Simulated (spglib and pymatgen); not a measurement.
Space group Cmcm (No. 63); a = 4.2712 Å, b = 10.0894 Å, c = 8.3876 Å, α = 90.00°, β = 90.00°, γ = 90.00°

```tsv
atom	site	symmetry	x	y	z
Nd	4c	m2m	0.0000	0.0655	0.7500
Cd	8f	m..	0.0000	0.6437	0.0491
Pd	4c	m2m	0.0000	0.2229	0.2500
```

### Question
How many optical modes are there at Γ, of which symmetry, and which show in IR and Raman spectra?

### Answer
Point group mmm, 8 atoms in the primitive cell, 24 modes. Γ = 4Ag + 3B1g + B2g + 4B3g + Au + 4B1u + 4B2u + 3B3u. Acoustic: B1u + B2u + B3u. IR active: 3B1u + 3B2u + 2B3u. Raman active: 4Ag + 3B1g + B2g + 4B3g. Silent: Au. (Labels as in phonopy's character tables, standard setting.)

### Question
Can this crystal be polar, piezoelectric or chiral, and how many independent tensor components has it?

### Answer
* **Point group**: mmm
* **Centre of inversion**: yes
* **Chiral (Sohncke) group**: no
* **Spontaneous polarisation**: forbidden
* **Dielectric tensor**: 3 independent; non-zero ε11, ε22, ε33
* **Piezoelectric tensor**: all zero
* **Elastic tensor**: 9 independent; non-zero C11, C12, C13, C22, C23, C33, C44, C55, C66

(Cartesian frame: a along x, b in the xy plane; Voigt indices.)

The structure is the DFT-relaxed one (GGA, GGA+U or r2SCAN) of Materials Project entry mp-1080579. By spglib and pymatgen, symprec 0.01 Å.
